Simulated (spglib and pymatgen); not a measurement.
Simulated powder pattern, Co Kα, λ = 1.79026 Å (kinematic, ideal powder, no thermal factors, no anomalous dispersion; the 14 strongest lines at most, above 1 %, up to 2θ = 90°):

```csv
2θ (°),I/Imax (%)
13.00,10
33.11,15
37.36,38
39.72,100
43.41,36
45.51,9.3
55.66,6.9
60.28,10
67.38,37
68.96,14
81.15,13
83.62,7.2
85.10,13
89.51,6.4
```

Which structure gives this pattern?
A) Tm4CdPt, F-43m (No. 216), a = b = c = 13.4240 Å, α = β = γ = 90.00°
B) Tb4CdPt, F-43m (No. 216), a = b = c = 13.6925 Å, α = β = γ = 90.00°
C) Tb4CdCo, F-43m (No. 216), a = b = c = 13.4143 Å, α = β = γ = 90.00°

B, Tb4CdPt, F-43m (No. 216), a = b = c = 13.6925 Å, α = β = γ = 90.00°

Other candidates: Tm4CdPt, DFT-relaxed, Materials Project mp-1208037; Tb4CdCo, DFT-relaxed, Materials Project mp-570592.

Structure: Materials Project mp-1208468, relaxed with DFT. Worked out with spglib and pymatgen to 0.01 Å.
